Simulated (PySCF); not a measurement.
ZrOBr, SMILES [O]=[Zr][Br] (connectivity only; charge and spin as stated), neutral, multiplicity 2.

Coordinates come from a PBE-D3(BJ)/def2-TZVP optimisation. The multiplicity is an assumed one; other spin states were not compared. The def2 effective core potentials stand for the cores of Zr; spin–orbit coupling is left out.

The numbers are results of PBE-D3(BJ)/def2-TZVP in PySCF 2.14.0, not measurements.

Frequencies are harmonic and unscaled.

| mode | ν (cm⁻¹) | IR (km/mol) | moving atoms (share of kinetic energy) |
|---|---|---|---|
| 1 | 156 | 3.8 | O 73 %, Br 17 %, Zr 10 % |
| 2 | 278 | 40.0 | Zr 50 %, Br 47 % |
| 3 | 943 | 163.0 | O 85 %, Zr 15 % |
